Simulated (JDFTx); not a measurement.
An input for JDFTx (a modified build) (Hf2Hg(101), linear PCM (GLSSA13), water, 2 M KCl; bohr, hartree) and the course of its log:

```
lattice \
  6.2929391731 -3.1464695865 0.0000000000 \
  0.0000000000 11.4059333351 0.0000000000 \
  0.0000000000 0.0000000000 42.3298651916
coords-type Lattice
ion Hf 0.0199297951 0.0398595900 -0.0951299410 0
ion Hf 0.7136939456 0.4273878910 -0.0477657390 0
ion Hf 0.0960299286 0.1920598570 0.0477657390 0
ion Hf 0.7897940791 0.5795881580 0.0951299410 0
ion Hg 0.3209237658 0.6418475313 -0.1446974683 0
ion Hg 0.4048619371 0.8097238740 0.0000000000 0
ion Hg 0.4888001085 0.9776002167 0.1446974683 0
ion-species pseudo/hf_pbe_v1.upf
ion-species pseudo/hg_pbe_v1.upf
elec-cutoff 20 100
elec-ex-corr gga-PBE
coulomb-interaction Slab 001
coulomb-truncation-embed 0 0 0
kpoint-folding 6 6 1
elec-smearing Fermi 0.01
elec-n-bands 56
target-mu -0.060269
electronic-scf nIterations 100 energyDiffThreshold 1e-07
fluid LinearPCM
pcm-variant GLSSA13
fluid-solvent H2O
fluid-cation K+ 2
fluid-anion Cl- 2
fluid-minimize nIterations 400 knormThreshold 1e-12
wavefunction read f0.wfns
elec-initial-eigenvals f0.eigenvals
elec-initial-fillings read f0.fillings
fluid-initial-state f0.fluidState
dump-name f0_u0.$VAR
dump End State Ecomponents EigStats BandEigs Forces ElecDensity IonicPositions Fillings Kpoints Dtot FluidDebug BoundCharge FluidDensity
```

```
[one cycle in 5 is shown, and the last three; fluid-solver lines are left out]
	FillingsUpdate:  mu: -0.060269000  nElectrons: 89.825963
SCF: Cycle:  0   G: -318.615163228379004   dG: +5.139e+00   |Residual|: 2.042e-01   |deigs|: 3.697e-06
	FillingsUpdate:  mu: -0.060269000  nElectrons: 84.868899
SCF: Cycle:  5   G: -323.721373840791387   dG: -5.571e-02   |Residual|: 1.999e-02   |deigs|: 1.776e-03
	FillingsUpdate:  mu: -0.060269000  nElectrons: 84.641310
SCF: Cycle: 10   G: -323.761732488415930   dG: +2.006e-03   |Residual|: 5.137e-03   |deigs|: 1.082e-03
	FillingsUpdate:  mu: -0.060269000  nElectrons: 84.647130
SCF: Cycle: 15   G: -323.766178831279149   dG: -1.725e-02   |Residual|: 1.489e-03   |deigs|: 1.747e-03
	FillingsUpdate:  mu: -0.060269000  nElectrons: 84.717356
SCF: Cycle: 20   G: -323.767001393332464   dG: -3.855e-04   |Residual|: 1.369e-03   |deigs|: 2.220e-04
	FillingsUpdate:  mu: -0.060269000  nElectrons: 84.625125
SCF: Cycle: 25   G: -323.765630491225409   dG: +7.911e-04   |Residual|: 2.713e-03   |deigs|: 2.272e-04
	FillingsUpdate:  mu: -0.060269000  nElectrons: 84.636958
SCF: Cycle: 30   G: -323.765594752812660   dG: +8.451e-04   |Residual|: 3.080e-03   |deigs|: 2.727e-04
	FillingsUpdate:  mu: -0.060269000  nElectrons: 84.643361
SCF: Cycle: 35   G: -323.765862161744849   dG: -1.338e-03   |Residual|: 2.534e-03   |deigs|: 6.297e-04
	FillingsUpdate:  mu: -0.060269000  nElectrons: 84.651307
SCF: Cycle: 40   G: -323.766146657945740   dG: +5.033e-04   |Residual|: 2.302e-03   |deigs|: 2.301e-04
	FillingsUpdate:  mu: -0.060269000  nElectrons: 84.737023
SCF: Cycle: 45   G: -323.767058962519741   dG: -5.351e-04   |Residual|: 1.026e-03   |deigs|: 8.317e-04
	FillingsUpdate:  mu: -0.060269000  nElectrons: 84.690805
SCF: Cycle: 50   G: -323.766683995964740   dG: -3.955e-03   |Residual|: 1.769e-03   |deigs|: 1.423e-03
	FillingsUpdate:  mu: -0.060269000  nElectrons: 84.660473
SCF: Cycle: 55   G: -323.765828706128900   dG: +4.746e-06   |Residual|: 2.818e-03   |deigs|: 2.940e-04
	FillingsUpdate:  mu: -0.060269000  nElectrons: 84.556529
SCF: Cycle: 60   G: -323.761148710209056   dG: +7.169e-04   |Residual|: 6.371e-03   |deigs|: 5.950e-05
	FillingsUpdate:  mu: -0.060269000  nElectrons: 84.630863
SCF: Cycle: 65   G: -323.764340447020345   dG: -1.263e-04   |Residual|: 4.341e-03   |deigs|: 3.435e-04
	FillingsUpdate:  mu: -0.060269000  nElectrons: 84.221585
SCF: Cycle: 70   G: -323.729081231185944   dG: +1.546e-02   |Residual|: 1.625e-02   |deigs|: 5.883e-04
	FillingsUpdate:  mu: -0.060269000  nElectrons: 84.718974
SCF: Cycle: 75   G: -323.766642476277013   dG: -1.024e-04   |Residual|: 1.551e-03   |deigs|: 7.103e-05
	FillingsUpdate:  mu: -0.060269000  nElectrons: 84.648121
SCF: Cycle: 80   G: -323.764832904527566   dG: +2.731e-04   |Residual|: 3.886e-03   |deigs|: 1.038e-04
	FillingsUpdate:  mu: -0.060269000  nElectrons: 84.562567
SCF: Cycle: 85   G: -323.761975849639100   dG: -3.700e-02   |Residual|: 6.071e-03   |deigs|: 2.207e-03
	FillingsUpdate:  mu: -0.060269000  nElectrons: 84.484414
SCF: Cycle: 90   G: -323.758225291670442   dG: -1.124e-03   |Residual|: 7.723e-03   |deigs|: 1.231e-04
	FillingsUpdate:  mu: -0.060269000  nElectrons: 84.720745
SCF: Cycle: 95   G: -323.766377278214009   dG: -5.396e-04   |Residual|: 1.896e-03   |deigs|: 1.421e-04
	FillingsUpdate:  mu: -0.060269000  nElectrons: 84.623221
SCF: Cycle: 97   G: -323.763648846046351   dG: +1.991e-03   |Residual|: 5.055e-03   |deigs|: 4.740e-04
	FillingsUpdate:  mu: -0.060269000  nElectrons: 84.607855
SCF: Cycle: 98   G: -323.763245493936779   dG: +4.034e-04   |Residual|: 5.300e-03   |deigs|: 2.304e-04
	FillingsUpdate:  mu: -0.060269000  nElectrons: 84.594537
SCF: Cycle: 99   G: -323.764139469405620   dG: -8.940e-04   |Residual|: 4.428e-03   |deigs|: 1.447e-03
SCF: None of the convergence criteria satisfied after 100 iterations.
IonicMinimize: Iter:   0  G: -323.764139469405620  |grad|_K:  0.000e+00
IonicMinimize: Converged (|grad|_K<1.000000e-04).
```

This run gave no converged result. The electronic loop ended without meeting its threshold, so the last energy, electron count and forces aren't results.
